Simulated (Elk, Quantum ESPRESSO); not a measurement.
An Elk input for a self-consistent single point of Li2S (P1, 3 atoms in the cell) (DFT, PBE, all-electron FP-LAPW, Elk's shipped species files, APW+lo basis with extra local orbitals):

```
tasks
  0

xctype
  20

tforce
  .true.

rgkmax
  8.0

gmaxvr
  18.0

lmaxapw
  10

lmaxo
  8

nxlo
  2

lorbcnd
  .true.

lradstp
  2

nrmtscf
  2.0

rmtscf
  0.98

lmaxi
  4

swidth
  0.000734986

maxscl
  100

avec
    0.0000000000    5.4046167164    5.4046167164
    5.4046167164    0.0000000000    5.4046167164
    5.4046167164    5.4046167164    0.0000000000

atoms
  2
  'Li.in'
  2
  0.2496920000  0.2160720000  0.2586520000    0.0 0.0 0.0
  0.7315600000  0.7594370000  0.7287210000    0.0 0.0 0.0
  'S.in'
  1
  0.0187480000  0.0244910000  0.0126270000    0.0 0.0 0.0

ngridk
  5 5 5
```

### Question
Give the Quantum ESPRESSO input for the same structure, mesh, smearing and functional.

### Answer
One input that does it (others would too):

```fortran
&CONTROL
   calculation = 'scf'
   prefix = 'scf'
   outdir = './out'
   pseudo_dir = './'
   tprnfor = .true.
   tstress = .true.
/
&SYSTEM
   ibrav = 0
   nat = 3
   ntyp = 2
   ecutwfc = 40
   ecutrho = 320
   occupations = 'smearing'
   smearing = 'fermi-dirac'
   degauss = 0.00147
/
&ELECTRONS
   conv_thr = 1.0d-8
/
ATOMIC_SPECIES
Li     6.9400  li_pbe_v1.4.uspp.F.UPF
S     32.0600  s_pbe_v1.4.uspp.F.UPF
ATOMIC_POSITIONS {crystal}
Li    0.2496920000    0.2160720000    0.2586520000
Li    0.7315600000    0.7594370000    0.7287210000
S     0.0187480000    0.0244910000    0.0126270000
K_POINTS {automatic}
5 5 5  0 0 0
CELL_PARAMETERS {angstrom}
   0.0000000000     2.8600000000     2.8600000000
   2.8600000000     0.0000000000     2.8600000000
   2.8600000000     2.8600000000     0.0000000000
```

Basis, cutoffs, solver keys and any potentials are the target program's own. This input uses DFT, PBE, plane waves, SSSP 1.1.2 efficiency (PBE) pseudopotentials.

The starting cell has typed, rounded lattice constants, without a prior relaxation at this level. Its atoms were displaced at random from the sites of space group no. 225.
